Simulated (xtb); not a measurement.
Si(H)2(vinyl)2 (C4H8Si), SMILES C=C[SiH2]C=C. All values are semi-empirical tight-binding results from xtb (GFN2-xTB unless named), good for trends rather than for accurate numbers. Geometry optimised at GFN2-xTB. The values are those of a single conformer.

Optimised geometry:

Bonded distances (Å): Si1–C2 1.886, Si1–C4 1.886, Si1–H6 1.469, Si1–H7 1.469, C2–C3 1.323, C2–H8 1.085, C3–H9 1.080, C3–H10 1.078, C4–C5 1.323, C4–H11 1.085, C5–H12 1.080, C5–H13 1.078. Angles (°): C2–Si1–C4 108.0, C2–Si1–H6 109.7, C2–Si1–H7 109.4, C4–Si1–H6 109.4, C4–Si1–H7 109.8, H6–Si1–H7 110.5, Si1–C2–C3 125.1, Si1–C2–H8 116.9, C3–C2–H8 118.0, C2–C3–H9 122.8, C2–C3–H10 121.6, H9–C3–H10 115.6, Si1–C4–C5 125.1, Si1–C4–H11 116.9, C5–C4–H11 118.0, C4–C5–H12 122.8, C4–C5–H13 121.6, H12–C5–H13 115.6.
Charge 0, spin multiplicity 1.

### Question
Estimate the properties. (The exact figures need the calculation; the answer reports its results.)

### Answer

The point group as xtb finds it is C2, the orbital gap is 4.23 eV and the dipole moment comes out as 0.23 D. The zero-point energy is 61.7 kcal/mol. The G − E(el) at 298.15 K (modified RRHO) is 42.4 kcal/mol, the static polarisability (D4 model) comes out as 77.8 bohr³ and the solvation energy, GFN2-xTB/ALPB(water) is -0.2 kcal/mol. The solvation energy, GFN2-xTB/ALPB(chcl3) is -4.4 kcal/mol.

Computed atomic charges and the Wiberg bond orders between heavy atoms:
charges (e) Si1 0.45, C2 -0.13, C3 -0.08, C4 -0.13, C5 -0.08, H6 -0.09, H7 -0.09, H8 0.03, H9 0.03, H10 0.03, H11 0.03, H12 0.03, H13 0.03. Bond orders Si1–C2 0.90, C2–C3 2.00, Si1–C4 0.90, C4–C5 2.00.
